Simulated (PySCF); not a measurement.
Gas-phase reaction: 3 SnH₂F₂ + O₃ = 3 SnO + 6 HF

Energies from PySCF (xtb for GFN2), thermal terms from the rigid-rotor harmonic-oscillator model, ideal gas at 1 bar. † marks an energy on the PBE0/def2-TZVP geometry and frequencies; other levels use their own. MP2 and CCSD(T) freeze the core. All species are closed-shell singlets. B3LYP is the form with VWN-RPA correlation. Sn: scalar-relativistic def2 core potential, no spin-orbit coupling. SnH₂F₂: computed as isolated molecules; such fragments, hydroxides, amides, oligomers or adducts are transient or little studied in the gas. MP2 isn't extrapolated to the basis-set limit. CCSD(T) isn't extrapolated to the basis-set limit. Strong static correlation: O₃. Warning, large T1 diagnostic: O₃, SnO (CCSD(T)/def2-TZVPP†).

```csv
level,"ΔH°(298 K), kJ"
B3LYP/def2-TZVP†,…
CCSD(T)/def2-TZVPP†,…
GFN2-xTB,-288
HF/def2-TZVP†,-167
M06-2X/def2-TZVP†,-140
MP2/def2-TZVPP†,-385
PBE/def2-TZVP†,-191
PBE0/def2-QZVP†,-205
PBE0/def2-SVP†,-95
PBE0/def2-TZVP,…
ωB97X-V/def2-TZVP†,…
```

Task: Complete the blanks.

Result: 
- B3LYP/def2-TZVP†, ΔH°(298 K), kJ: -240
- CCSD(T)/def2-TZVPP†, ΔH°(298 K), kJ: -287
- PBE0/def2-TZVP, ΔH°(298 K), kJ: -170
- ωB97X-V/def2-TZVP†, ΔH°(298 K), kJ: -94
